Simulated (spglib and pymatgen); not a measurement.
Simulated powder pattern, Cu Kα1, λ = 1.54056 Å (kinematic, ideal powder, no thermal factors, no anomalous dispersion; the 14 strongest lines at most, above 1 %, up to 2θ = 90°):

| 2θ (°) | I/Imax (%) |
|---|---|
| 27.52 | 30 |
| 30.07 | 12 |
| 31.23 | 12 |
| 33.99 | 18 |
| 37.75 | 19 |
| 38.91 | 100 |
| 39.72 | 92 |
| 51.37 | 9.5 |
| 56.82 | 24 |
| 65.15 | 9.0 |
| 71.55 | 25 |
| 72.08 | 9.7 |
| 77.66 | 9.6 |
| 79.08 | 24 |

**Question.** Which structure gives this pattern?
A. Tl9Pd13, P-3m1 (No. 164), a = b = 9.0702 Å, c = 5.7225 Å, α = β = 90.00°, γ = 120.00°
B. TlBr2, Pnna (No. 52), a = 8.0844 Å, b = 10.4123 Å, c = 10.6033 Å, α = β = γ = 90.00°
C. Na2Tl, C222₁ (No. 20), a = 8.8638 Å, b = 13.8753 Å, c = 11.5483 Å, α = β = γ = 90.00°
D. La7Pd3, P6₃mc (No. 186), a = b = 10.3554 Å, c = 6.6268 Å, α = β = 90.00°, γ = 120.00°

**Answer.** A, Tl9Pd13, P-3m1 (No. 164), a = b = 9.0702 Å, c = 5.7225 Å, α = β = 90.00°, γ = 120.00°

Other candidates: La7Pd3, DFT-relaxed, Materials Project mp-1105925; Na2Tl, DFT-relaxed, Materials Project mp-30795; TlBr2, DFT-relaxed, Materials Project mp-27398.

Structure: Materials Project mp-1297, relaxed with DFT. Worked out with spglib and pymatgen to 0.01 Å.
